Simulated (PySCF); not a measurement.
Gas-phase reaction: H3SiSiCl3 + 3 C2H6 = 2 SiH + 4 CH4 + CH3CCl3

Computed with PySCF and rigid-rotor harmonic-oscillator thermochemistry at 1 bar. † marks an energy on the PBE0/def2-TZVP geometry and frequencies; other levels use their own. MP2 and CCSD(T) freeze the core. Open shells (unrestricted): SiH (multiplicity 2); the rest are closed-shell singlets. Spin-orbit splitting is ignored; it lowers the true energy and changes the entropy of SiH. B3LYP is the form with VWN-RPA correlation. H3SiSiCl3: computed as isolated molecules; such fragments, hydroxides, amides, oligomers or adducts are transient or little studied in the gas. MP2 isn't extrapolated to the basis-set limit. CCSD(T) isn't extrapolated to the basis-set limit.

```
level              ΔH°(298 K), kJ
-----------------  --------------
B3LYP/def2-TZVP†       (withheld)
BLYP/def2-TZVP†        (withheld)
CCSD(T)/def2-SVP†             943
MP2/def2-TZVPP†        (withheld)
PBE/def2-SVP                  991
PBE/def2-TZVP†                983
PBE0/def2-SVP†               1016
```

Q: Fill in the missing entries.

A: 
- B3LYP/def2-TZVP†, ΔH°(298 K), kJ: 960
- BLYP/def2-TZVP†, ΔH°(298 K), kJ: 917
- MP2/def2-TZVPP†, ΔH°(298 K), kJ: 1026
